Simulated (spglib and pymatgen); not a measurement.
**Rb2NaCeF6: a form to analyse**

The cell below is in an arbitrary setting: basis, origin, orientation and order of atoms are not standard.

```
CELL_PARAMETERS angstrom
     -6.42760    -0.84562    -0.70501
     -3.75059    -1.00461     5.23927
      1.57621     4.70416    10.14716
ATOMIC_POSITIONS crystal
  Ce 0.19129 0.26280 0.74308
  F  0.19129 0.01427 0.99161
  F  0.69423 0.00839 0.49455
  F  0.68835 0.51721 0.99161
  F  0.68835 0.01427 0.99161
  F  0.69423 0.51133 0.49455
  F  0.19129 0.51133 0.49455
  Na 0.19129 0.76280 0.24308
  Rb 0.19129 0.01280 0.49308
  Rb 0.19129 0.51280 0.99308
```

Problem. Find the space group, the conventional cell and the occupied Wyckoff positions.

Solution. Cubic, point group m-3m, Pearson symbol cF40; the primitive cell holds 10 atoms. Sites, in one of the equivalent choices of origin:

Space group Fm-3m (No. 225); a = b = c = 9.2224 Å, α = β = γ = 90.00°

```json
[
 {"atom": "Rb", "site": "8c", "symmetry": "-43m", "x": "0.2500", "y": "0.2500", "z": "0.2500"},
 {"atom": "Na", "site": "4b", "symmetry": "m-3m", "x": "0.5000", "y": "0.5000", "z": "0.5000"},
 {"atom": "Ce", "site": "4a", "symmetry": "m-3m", "x": "0.0000", "y": "0.0000", "z": "0.0000"},
 {"atom": "F", "site": "24e", "symmetry": "4m.m", "x": "0.0000", "y": "0.0000", "z": "0.2485"}
]
```

The structure is the DFT-relaxed one (GGA, GGA+U or r2SCAN) of Materials Project entry mp-1110664. By spglib and pymatgen, symprec 0.01 Å.
